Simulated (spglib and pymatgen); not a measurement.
## Sc5Cl8 in C2/m

Space group C2/m (No. 12); a = 18.6877 Å, b = 3.5697 Å, c = 13.3743 Å, α = 90.00°, β = 134.31°, γ = 90.00°

```csv
atom,site,symmetry,x,y,z
Sc,2a,2/m,0.0000,0.0000,0.0000
Sc,4i,m,0.0122,0.5000,0.3463
Sc,4i,m,0.1176,0.0000,0.6234
Cl,4i,m,0.3089,0.0000,0.4287
Cl,4i,m,0.1327,0.5000,0.1129
Cl,4i,m,0.3279,0.0000,0.1901
Cl,4i,m,0.0242,0.0000,0.2164
```

**Question.** Expand the sites to the full conventional cell.

**Answer.** 26 atoms, in fractional coordinates:

```json
[
 {"atom": "Sc", "x": "0.0000", "y": "0.0000", "z": "0.0000"},
 {"atom": "Sc", "x": "0.5000", "y": "0.5000", "z": "0.0000"},
 {"atom": "Sc", "x": "0.0122", "y": "0.5000", "z": "0.3463"},
 {"atom": "Sc", "x": "0.4878", "y": "0.0000", "z": "0.6537"},
 {"atom": "Sc", "x": "0.5122", "y": "0.0000", "z": "0.3463"},
 {"atom": "Sc", "x": "0.9878", "y": "0.5000", "z": "0.6537"},
 {"atom": "Sc", "x": "0.1176", "y": "0.0000", "z": "0.6234"},
 {"atom": "Sc", "x": "0.3824", "y": "0.5000", "z": "0.3766"},
 {"atom": "Sc", "x": "0.6176", "y": "0.5000", "z": "0.6234"},
 {"atom": "Sc", "x": "0.8824", "y": "0.0000", "z": "0.3766"},
 {"atom": "Cl", "x": "0.1911", "y": "0.5000", "z": "0.5713"},
 {"atom": "Cl", "x": "0.3089", "y": "0.0000", "z": "0.4287"},
 {"atom": "Cl", "x": "0.6911", "y": "0.0000", "z": "0.5713"},
 {"atom": "Cl", "x": "0.8089", "y": "0.5000", "z": "0.4287"},
 {"atom": "Cl", "x": "0.1327", "y": "0.5000", "z": "0.1129"},
 {"atom": "Cl", "x": "0.3673", "y": "0.0000", "z": "0.8871"},
 {"atom": "Cl", "x": "0.6327", "y": "0.0000", "z": "0.1129"},
 {"atom": "Cl", "x": "0.8673", "y": "0.5000", "z": "0.8871"},
 {"atom": "Cl", "x": "0.1721", "y": "0.5000", "z": "0.8099"},
 {"atom": "Cl", "x": "0.3279", "y": "0.0000", "z": "0.1901"},
 {"atom": "Cl", "x": "0.6721", "y": "0.0000", "z": "0.8099"},
 {"atom": "Cl", "x": "0.8279", "y": "0.5000", "z": "0.1901"},
 {"atom": "Cl", "x": "0.0242", "y": "0.0000", "z": "0.2164"},
 {"atom": "Cl", "x": "0.4758", "y": "0.5000", "z": "0.7836"},
 {"atom": "Cl", "x": "0.5242", "y": "0.5000", "z": "0.2164"},
 {"atom": "Cl", "x": "0.9758", "y": "0.0000", "z": "0.7836"}
]
```

Coordinates from mp-542449 of the Materials Project (computed, not measured). Analysis: spglib and pymatgen, 0.01 Å.
